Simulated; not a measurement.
DFT, PBE, plane waves, the program's default PAW files: Nb2O5, atoms displaced (from the phase in space group 12, mp-1595) (O5Nb2), 7 atoms, spin-polarised from a ferromagnetic start (1 μB on Nb), ending non-magnetic. Basis and mesh were picked for this test and aren't claimed converged.

* **cell**: 6.78, 6.78, 4.02 Å; 90.8, 90.8, 33°
* **distance to the nearest atom**: 1.76 to 1.97 Å
* **task**: single point
* **k mesh**: 6×6×6
* **hamiltonian.xc**: pbe
* **kind of files**: paw
* **scf.occupations.method**: fermi_dirac
* **scf.occupations.width**: 0.05 eV
* **output.forces**: true
* **magnetization.spin_polarized**: true
* **binding of workers (--pin)**: off
* **k-point pools (--kpoint-pools)**: 1
* **memory maximum (--max-ram)**: 8GiB
* **accuracy**: medium (default)
* **basis.precision**: auto (default)
* **basis.xc_grid**: 2 (default)
* **scf.eigensolver.kind**: auto (default)
* **scf.convergence.dr2_threshold**: 1e-07 (default)
* **scf.lower_state_search**: light (default)
* **k-points after symmetry (for each spin)**: 112
* **bands at the start**: 36
* **electrons**: 56
* **plane waves at Γ**: 1981
* **cutoff (eV)**: 420
* **FFT grid**: 48×48×27
* **symmetry operations**: 1

One run each.

All on 4 threads. Base settings, kept where nothing else is said: scf.mixing.algorithm = auto (default), scf.mixing.preconditioner = auto (default), scf.algorithm = auto (default) (scf.mixing.beta, scf.mixing.ndim, scf.mixing.q_tf, scf.mixing.beta_mag not set). The settings tried:
- scf.mixing.algorithm = msr1
- scf.mixing.preconditioner = none
- scf.mixing.ndim = 4
- scf.mixing.preconditioner = resta
- scf.mixing.algorithm = broyden, scf.mixing.preconditioner = kerker
- scf.mixing.algorithm = anderson, scf.mixing.ndim = 16
- the base settings
- scf.mixing.algorithm = anderson, scf.mixing.ndim = 4
- scf.mixing.algorithm = broyden, scf.mixing.beta = 0.3
- scf.mixing.algorithm = anderson
- scf.mixing.algorithm = anderson, scf.mixing.ndim = 1
- scf.mixing.ndim = 16
- scf.mixing.preconditioner = kerker
- scf.mixing.algorithm = broyden, scf.mixing.preconditioner = kerker, scf.mixing.q_tf = 1.5 1/Å
- scf.mixing.algorithm = broyden, scf.mixing.beta_mag = 0.3
- scf.mixing.preconditioner = ldos
- scf.mixing.algorithm = broyden, scf.mixing.beta_mag = 2
- scf.mixing.algorithm = broyden, scf.mixing.beta = 0.7
- scf.algorithm = direct_min
- scf.mixing.algorithm = broyden
- scf.mixing.algorithm = broyden, scf.mixing.beta = 1
- scf.mixing.preconditioner = local_kerker
- scf.mixing.preconditioner = kerker_dos
- scf.mixing.algorithm = broyden, scf.mixing.preconditioner = none
- scf.mixing.algorithm = broyden, scf.mixing.preconditioner = kerker, scf.mixing.q_tf = 0.5 1/Å
- scf.mixing.algorithm = broyden, scf.mixing.beta = 0.1

### Question
Which settings need the fewest SCF iterations (all cycles of the run, searches included), which the most, and do any fail to converge?

### Answer
Fewest SCF iterations (all cycles of the run, searches included), with those close behind: scf.mixing.algorithm = msr1 (12); scf.mixing.preconditioner = local_kerker (12); scf.algorithm = direct_min (12); the base settings (13); scf.mixing.preconditioner = resta (13); scf.mixing.preconditioner = kerker (14); scf.mixing.algorithm = broyden, scf.mixing.beta = 1 (14); scf.mixing.ndim = 4 (14); scf.mixing.algorithm = broyden, scf.mixing.beta = 0.7 (15); scf.mixing.algorithm = broyden, scf.mixing.preconditioner = kerker, scf.mixing.q_tf = 1.5 1/Å (15). Most among those that reach the base run's result: scf.mixing.algorithm = anderson, scf.mixing.ndim = 1 (50). All converged.

```
setting                                                                                        SCF iterations (all cycles of the run, searches included)  applications of H to a band        end
---------------------------------------------------------------------------------------------  ---------------------------------------------------------  ---------------------------  ---------
scf.mixing.algorithm = msr1                                                                                                                           12                       190373  converged
scf.mixing.preconditioner = local_kerker                                                                                                              12                       188276  converged
scf.algorithm = direct_min                                                                                                                            12                       643823  converged
the base settings                                                                                                                                     13                       197575  converged
scf.mixing.preconditioner = resta                                                                                                                     13                       197575  converged
scf.mixing.preconditioner = kerker                                                                                                                    14                       216381  converged
scf.mixing.algorithm = broyden, scf.mixing.beta = 1                                                                                                   14                       219788  converged
scf.mixing.ndim = 4                                                                                                                                   14                       209962  converged
scf.mixing.algorithm = broyden, scf.mixing.beta = 0.7                                                                                                 15                       223486  converged
scf.mixing.algorithm = broyden, scf.mixing.preconditioner = kerker, scf.mixing.q_tf = 1.5 1/Å                                                         15                       217192  converged
scf.mixing.algorithm = anderson                                                                                                                       16                       254404  converged
scf.mixing.ndim = 16                                                                                                                                  16                       231540  converged
scf.mixing.algorithm = broyden                                                                                                                        17                       257501  converged
scf.mixing.preconditioner = none                                                                                                                      17                       244699  converged
scf.mixing.preconditioner = kerker_dos                                                                                                                17                       244683  converged
scf.mixing.preconditioner = ldos                                                                                                                      17                       244701  converged
scf.mixing.algorithm = broyden, scf.mixing.preconditioner = none                                                                                      17                       247040  converged
scf.mixing.algorithm = broyden, scf.mixing.beta = 0.3                                                                                                 17                       257501  converged
scf.mixing.algorithm = anderson, scf.mixing.ndim = 16                                                                                                 17                       290419  converged
scf.mixing.algorithm = broyden, scf.mixing.preconditioner = kerker, scf.mixing.q_tf = 0.5 1/Å                                                         17                       250224  converged
scf.mixing.algorithm = broyden, scf.mixing.beta_mag = 0.3                                                                                             17                       257501  converged
scf.mixing.algorithm = broyden, scf.mixing.beta_mag = 2                                                                                               17                       257501  converged
scf.mixing.algorithm = anderson, scf.mixing.ndim = 4                                                                                                  18                       288630  converged
scf.mixing.algorithm = broyden, scf.mixing.preconditioner = kerker                                                                                    19                       263152  converged
scf.mixing.algorithm = broyden, scf.mixing.beta = 0.1                                                                                                 22                       328494  converged
scf.mixing.algorithm = anderson, scf.mixing.ndim = 1                                                                                                  50                       448919  converged
```

An iteration's cost differs between solvers, so these counts don't give the time.

Keys are those of the program.
